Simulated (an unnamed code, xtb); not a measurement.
Pulling on the C2–F1 bond in CHF3 (SMILES FC(F)F) (multiplicity 1 held, fragments rigid). Energies count from the point at 1.340 Å.
Geometry at that point (charge 0, multiplicity 1):
```xyz
5

F      1.11385    -0.58534    -0.10254
C      0.00642     0.02741     0.33827
F     -1.05857    -0.68586    -0.05316
F     -0.06256     1.24010    -0.22813
H      0.02705     0.11545     1.42478
```

R- and RO- levels are restricted; in cc, def2 and unpolarised 6-31G sets they are followed outwards from rest. U- levels take the lowest unrestricted solution at each point, which mixes spins at long bonds. Left out are points that failed, MP2 points that dive below the minimum, coupled-cluster points behind a jump of the amplitudes or a sharp parting from full CI or MRCI, small-basis points behind a change of solution, and semi-empirical points at long bonds. Levels need not reach the same state.

Cores are frozen in the correlated methods.

Programs: unnamed code; xtb for the GFN methods. Each number belongs to the level named beside it. The GFN methods have no spin term and hold the electronic entropy of 300 K.

Energies in kcal/mol.

```csv
R (Å),GFN2-xTB,R-MP2/cc-pVDZ,U-SCS-MP2/cc-pVDZ,U-CCSD(T)/cc-pVDZ
1.072,52.2,63.6,64.2,64.1
1.206,7.9,11.5,11.8,11.7
1.340,0.0,0.0,0.0,0.0
1.474,6.6,6.6,6.4,6.5
1.608,18.4,20.9,20.4,20.5
1.809,38.2,46.2,52.8,?
2.010,56.9,70.8,96.2,70.4
2.345,82.2,104.7,117.2,102.3
2.680,98.4,129.1,122.6,?
3.083,108.1,146.4,124.6,120.7
3.619,left out,151.2,125.3,121.9
4.289,left out,137.9,125.5,?
```

### Question
Complete the blanks.

### Answer

- 2.680, U-CCSD(T)/cc-pVDZ: 116.6
- 1.809, U-CCSD(T)/cc-pVDZ: 45.6
- 4.289, U-CCSD(T)/cc-pVDZ: 122.1

Doubts at one or more of the structures used: a restricted determinant that unrestricted orbitals would lower (R-MP2/cc-pVDZ); a spin-contaminated determinant (U-SCS-MP2/cc-pVDZ, U-CCSD(T)/cc-pVDZ); T1 above 0.05 (U-CCSD(T)/cc-pVDZ).
